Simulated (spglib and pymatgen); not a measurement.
Simulated powder pattern, Co Kα, λ = 1.79026 Å (kinematic, ideal powder, no thermal factors, no anomalous dispersion; the 14 strongest lines at most, above 1 %, up to 2θ = 90°):

```tsv
2θ (°)	I/Imax (%)
22.67	62
23.22	24
23.30	32
26.50	100
26.75	46
37.07	47
37.96	94
38.05	94
38.56	44
54.56	49
55.11	27
68.29	20
69.30	22
69.50	21
```

Task: To which candidate does the pattern belong?
A) Sr2CaIrO6, P2₁/c (No. 14), a = 5.8012 Å, b = 5.9388 Å, c = 10.0667 Å, α = γ = 90.00°, β = 124.84°
B) Ca2NiIrO6, P2₁/c (No. 14), a = 5.4219 Å, b = 5.6318 Å, c = 9.4345 Å, α = γ = 90.00°, β = 124.88°
C) Ca3MnNiO6, R-3c, hexagonal axes (No. 167), a = b = 9.2277 Å, c = 10.6678 Å, α = β = 90.00°, γ = 120.00°
D) NaCa3IrO6, R-3c, hexagonal axes (No. 167), a = b = 9.3272 Å, c = 11.2730 Å, α = β = 90.00°, γ = 120.00°

Result: B, Ca2NiIrO6, P2₁/c (No. 14), a = 5.4219 Å, b = 5.6318 Å, c = 9.4345 Å, α = γ = 90.00°, β = 124.88°

Other candidates: Ca3MnNiO6, DFT-relaxed, Materials Project mp-22533; NaCa3IrO6, DFT-relaxed, Materials Project mp-14563; Sr2CaIrO6, DFT-relaxed, Materials Project mp-15002.

Structure: Materials Project mp-1047142, relaxed with DFT. Worked out with spglib and pymatgen to 0.01 Å.
